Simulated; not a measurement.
# Random alloy of the zinc-blende GaP-InP line, x = 0.375 (64 atoms): relaxation and levels of theory

Which bonds does the relaxation leave, and how do the Kohn-Sham gap, forces and pressure change with k-mesh and functional?

Calculated with an electronic-structure code: Kohn-Sham DFT, PBE, PAW (set soft_2), plane waves; cutoff 420 eV, Γ point, fermi-dirac smearing of 0.025 eV.

**The cell**

The cell holds 64 atoms: 20 Ga, 32 P and 12 In. Its edges and angles: a = 11.357 Å, b = 11.357 Å, c = 11.357 Å, α = 90.0°, β = 90.0°, γ = 90.0°. It derives from GaP (zinc-blende GaP-InP) and InP, repeated 2×2×2. Zinc-blende GaP-InP: 64 atoms, 12 of 32 Ga sites given to In at random, cell and internal coordinates interpolated linearly between the end members (Vegard's rule); not relaxed, displaced by a Gaussian of 0.02 Å. Lattice constants are starting values near those of PBE.

Cell and atoms were relaxed with PBE. The walk converged after 4 steps by the program's count, with a largest force component of 0.00480 eV/Å; it began at an r.m.s. force component of 0.66 eV/Å. The edges went from 11.357, 11.357, 11.357 to 11.360, 11.360, 11.359 Å, and the volume from 22.891 to 22.904 Å³ an atom (+0.1 %).

The input of the reference single point:

```yaml
crystal:
  lattice:
    - [11.35986, -0.00463, 0.00217]
    - [-0.00463, 11.35978, 0.00124]
    - [0.00217, 0.00124, 11.35933]
  atoms:
    - { symbol: Ga, position: [0.99785, 0.00017, 0.99682] }
    - { symbol: P, position: [0.12625, 0.12354, 0.11054] }
    - { symbol: In, position: [0.00067, 0.24976, 0.25006] }
    - { symbol: P, position: [0.1241, 0.37791, 0.38952] }
    [... 58 atom lines left out ...]
    - { symbol: Ga, position: [0.75422, 0.74224, 0.49702] }
    - { symbol: P, position: [0.87732, 0.86896, 0.61727] }
kpoints:
  mp_grid: { grid: [1, 1, 1] }
hamiltonian:
  xc: pbe
scf:
  occupations: { method: fermi_dirac, width: 0.025 }
output:
  forces: true
  stress: true
  populations: true
  dos:
    method: { smearing: { sigma: 0.08 } }
    de: 0.05
    projected: { site_lists: { Ga: [Ga], In: [In], P: [P] } }
  eigenvalues: true
  write_density: true
  write_potential: true
  volumetric_format: npy
```

**Bonds after relaxation**

Bonds by pair of elements; cutoffs follow the first minimum of g(r), held within bounds set by covalent radii, and pairs that aren't listed don't count as bonded:

| pair A-B | cutoff (Å) | bonds | mean length (Å) | spread (Å) | shortest (Å) | B about A | A about B |
| --- | --- | --- | --- | --- | --- | --- | --- |
| P-Ga | 2.83 | 80 | 2.41 | 0.017 | 2.37 | 2.5 | 4 |
| P-In | 2.98 | 48 | 2.56 | 0.013 | 2.54 | 1.5 | 4 |

How many atoms have how many bonded neighbours:

| element | mean | 4 |
| --- | --- | --- |
| Ga | 4 | 20 |
| In | 4 | 12 |
| P | 4 | 32 |

**Levels of theory**

Single points at the relaxed geometry:

| functional | k-mesh | Kohn-Sham gap (eV) | pressure (GPa) | r.m.s. force component (eV/Å) | SCF cycles | time |
| --- | --- | --- | --- | --- | --- | --- |
| PBE | 1×1×1 | 0.950 | 0.00 | 0.002 | 8 | 10 s |
| PBE | 2×2×2 | 0.964 | -0.21 | 0.011 | 8 | 91 s |
| HSE06 | 1×1×1 | 1.854 | -1.88 | 0.023 | 24 | 3.3 min |
| r2SCAN | 1×1×1 | 1.411 | -2.10 | 0.013 | 9 | 27 s |
| PBEsol | 1×1×1 | 0.865 | -2.73 | 0.006 | 8 | 10 s |

The gap is that between the highest filled and lowest empty Kohn-Sham level on the run's k-points. Cutoffs: 420 eV for PBE, HSE06 and PBEsol; 500 eV for r2SCAN. Times come from shared hosts and are rough.

**Findings**

The Kohn-Sham gap is 0.95 eV with PBE on the 1×1×1 mesh and 0.96 eV on 2×2×2. On the 1×1×1 mesh HSE06 changes the gap by +0.90 eV against PBE. Carrying that shift over to the 2×2×2 mesh gives 0.96 + 0.90 = 1.87 eV, an estimate that takes the shift to be alike at all k-points. On the reference's mesh the gap changes with r2SCAN by +0.46 eV and PBEsol by -0.09 eV. Against the reference the pressure changes with HSE06 by -1.9 GPa, r2SCAN by -2.1 GPa and PBEsol by -2.7 GPa; a negative change means a smaller volume than PBE would take. The denser mesh moves the energy by -67.5 meV/atom and the pressure by -0.21 GPa, so the reference mesh, on which the relaxation ran, isn't converged.

Limits: All single points share the geometry relaxed with PBE. One random arrangement of the atoms on their sites. In some runs the program notes that it cut back its work space to fit the memory limit, the exchange threshold is loose for the stress and the SCF threshold is loose for the stress.

Wall times in the study that this comes from, which may hold more runs than are used here (In3Ga5P8, 64 atoms), all on 4 threads of Intel Xeon 6975P-C (Granite Rapids), shared host:

| run | level | k-mesh | cutoff | wall time |
| --- | --- | --- | --- | --- |
| SCF | PBE | 1×1×1 | 420 eV | 7.3 s |
| cell relaxation | PBE | 1×1×1 | 420 eV | 29 s |
| SCF and DOS | PBE | 1×1×1 | 420 eV | 10 s |
| SCF and DOS | PBE | 2×2×2 | 420 eV | 91 s |
| SCF and DOS | HSE06 | 1×1×1 | 420 eV | 3.3 min |
| SCF and DOS | r2SCAN | 1×1×1 | 500 eV | 27 s |
| SCF and DOS | PBEsol | 1×1×1 | 420 eV | 10 s |

[Logs are printed without paths, hosts, clocks, repeated set-up lines and the standing remarks that a program may print on its own settings, such as how far it seeks lower states.]

[Hosts, paths, dates, database ids (printed as entryN), source tags and the programs' standing remarks are cut or masked in the printed files.]
